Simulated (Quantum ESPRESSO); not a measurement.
```yaml
crystal:
  lattice:
    - [7.62332, 0.00000, 0.00000]
    - [0.00000, 4.41047, 0.00000]
    - [0.00000, 0.00000, 10.50877]
  atoms:
    - { symbol: Ba, position: [0.19742, 0.25000, 0.90786] }
    - { symbol: Ba, position: [0.80258, 0.75000, 0.09214] }
    - { symbol: Ba, position: [0.30258, 0.75000, 0.40786] }
    - { symbol: Ba, position: [0.69742, 0.25000, 0.59214] }
    - { symbol: H, position: [0.26192, 0.25000, 0.59826] }
    - { symbol: H, position: [0.73808, 0.75000, 0.40174] }
    - { symbol: H, position: [0.23808, 0.75000, 0.09826] }
    - { symbol: H, position: [0.76192, 0.25000, 0.90174] }
    - { symbol: Br, position: [0.03568, 0.75000, 0.67695] }
    - { symbol: Br, position: [0.96432, 0.25000, 0.32305] }
    - { symbol: Br, position: [0.46432, 0.25000, 0.17695] }
    - { symbol: Br, position: [0.53568, 0.75000, 0.82305] }
    - { symbol: O, position: [0.36003, 0.25000, 0.54001] }
    - { symbol: O, position: [0.63997, 0.75000, 0.45999] }
    - { symbol: O, position: [0.13997, 0.75000, 0.04001] }
    - { symbol: O, position: [0.86003, 0.25000, 0.95999] }
```
The cell comes from the Materials Project (a computed structure). It is BaHBrO in Pnma; whether this form has been observed was not checked. Stability against distortions was not tested. Forces on the atoms reach 0.22 eV/Å at this level.

A lattice sum over point charges, one formal value an element (Ba +2, H +1, Br -1, O -2), with no Sternheimer factor, costs far less than a self-consistent run. Taken along the main axis of each site's self-consistent tensor, it gives:

```
site                      V along that axis, point charges (a.u.)
------------------------  ---------------------------------------
Ba (atoms 1, 2, 3, 4)                                       0.021
H (atoms 5, 6, 7, 8)                                       -0.653
O (atoms 13, 14, 15, 16)                                    0.304
```

Q: How do the values of PBE PAW (JTH datasets; density from pw.x of a modified build of Quantum ESPRESSO, gradients reconstructed from it by a script) compare?

A: 
```csv
site,"Vzz, PAW (a.u.)",PAW over point charges
Ba,1.086,52
H,0.468,-0.7
O,1.339,4.4
```
Along that axis the sign differs on H.  Cores are frozen. Against all-electron runs on small test molecules, this scheme's |Vzz| missed by −3 to +1 % on H, −5 % on Br, −2 to +6 % on O. Ba had no test against all-electron runs. Spin–orbit coupling is left out, a limit on Ba.
